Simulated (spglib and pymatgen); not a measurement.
**Ho2Re2Si2C structure problem**

The cell below is in an arbitrary setting: basis, origin, orientation and order of atoms are not standard.

```
Ho2Re2Si2C
1.0
    0.00000     3.98349     0.00000
   -1.25804     1.99174    -5.48608
   -4.20410    -3.98349     5.48608
C Ho Re Si
1 2 2 2
Cartesian
 -1.03774   2.02353  -0.74024
 -0.56648   4.01528  -2.38173
 -1.50899   0.03179   0.90125
 -2.91345   2.02353  -1.25170
 -4.62416   0.03178  -0.22877
 -2.35102  -1.95996   2.99337
 -3.92855   2.02353   1.01224
```

Find the space group, the conventional cell and the occupied Wyckoff positions.

Monoclinic, point group 2/m, Pearson symbol mS14; the primitive cell holds 7 atoms. Sites, in one of the equivalent choices of origin:

Space group C2/m (No. 12); a = 10.924 Å, b = 3.983 Å, c = 6.912 Å, α = γ = 90.00°, β = 127.46°

| atom | site | symmetry | x | y | z |
|---|---|---|---|---|---|
| Ho | 4i | m | 0.0720 | 0.5000 | 0.2992 |
| Si | 4i | m | 0.1417 | 0.0000 | 0.6806 |
| Re | 4i | m | 0.2076 | 0.0000 | 0.0932 |
| C | 2a | 2/m | 0.0000 | 0.0000 | 0.0000 |

The structure is the DFT-relaxed one (GGA, GGA+U or r2SCAN) of Materials Project entry mp-1025320. Worked out with spglib and pymatgen to 0.01 Å.
